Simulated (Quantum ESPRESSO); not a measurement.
Field gradients of Cs2LiInCl6 from PBE PAW (JTH datasets; density from pw.x of a modified build of Quantum ESPRESSO, gradients reconstructed from it by a script). The input of pw.x:

```
&CONTROL
  calculation = 'scf'
  prefix = 'x'
  pseudo_dir = './pseudo'
  outdir = './out'
  tprnfor = .true.
/
&SYSTEM
  ibrav = 0
  nat = 10
  ntyp = 4
  ecutwfc = 50
  ecutrho = 200
  occupations = 'fixed'
  nbnd = 42
/
&ELECTRONS
  conv_thr = 1e-11
/
ATOMIC_SPECIES
Cs 132.905 Cs.GGA_PBE-JTH.UPF
Li 6.940 Li.GGA_PBE-JTH.UPF
In 114.818 In.GGA_PBE-JTH.UPF
Cl 35.450 Cl.GGA_PBE-JTH.UPF
CELL_PARAMETERS angstrom
    0.000000000000     5.246775000000     5.246775000000
    5.246775000000     0.000000000000     5.246775000000
    5.246775000000     5.246775000000     0.000000000000
ATOMIC_POSITIONS crystal
Cs     0.750000000000     0.750000000000     0.750000000000
Cs     0.250000000000     0.250000000000     0.250000000000
Li     0.500000000000     0.500000000000     0.500000000000
In     0.000000000000     0.000000000000     0.000000000000
Cl     0.755610000000     0.244390000000     0.244390000000
Cl     0.244390000000     0.755610000000     0.755610000000
Cl     0.244390000000     0.755610000000     0.244390000000
Cl     0.755610000000     0.244390000000     0.755610000000
Cl     0.244390000000     0.244390000000     0.755610000000
Cl     0.755610000000     0.755610000000     0.244390000000
K_POINTS automatic
4 4 4 0 0 0
```
The cell comes from the Materials Project (a computed structure). It is Cs2LiInCl6 in Fm-3m; whether this form has been observed was not checked. Stability against distortions was not tested.

Vzz is the sum of three terms, each taken along its main axis: the smooth valence density, the ions (nucleus and frozen core) with the augmentation charges of all other spheres, and the all-electron minus smooth density in the atom's own sphere. The split hangs on the datasets.  Cores are frozen. Against all-electron runs on small test molecules, this scheme's |Vzz| missed by −3 to −9 % on Cl.

```json
[
 {"site": "Cl (atoms 5, 6, 7, 8, 9, 10)", "smooth valence density": "-0.046", "ions and other spheres": "0.149", "own sphere": "(withheld)", "Vzz (a.u.)": "(withheld)"}
]
```

Problem. Some entries are withheld; supply them.

Solution. 
- Cl (atoms 5, 6, 7, 8, 9, 10), own sphere: 1.298
- Cl (atoms 5, 6, 7, 8, 9, 10), Vzz (a.u.): 1.400
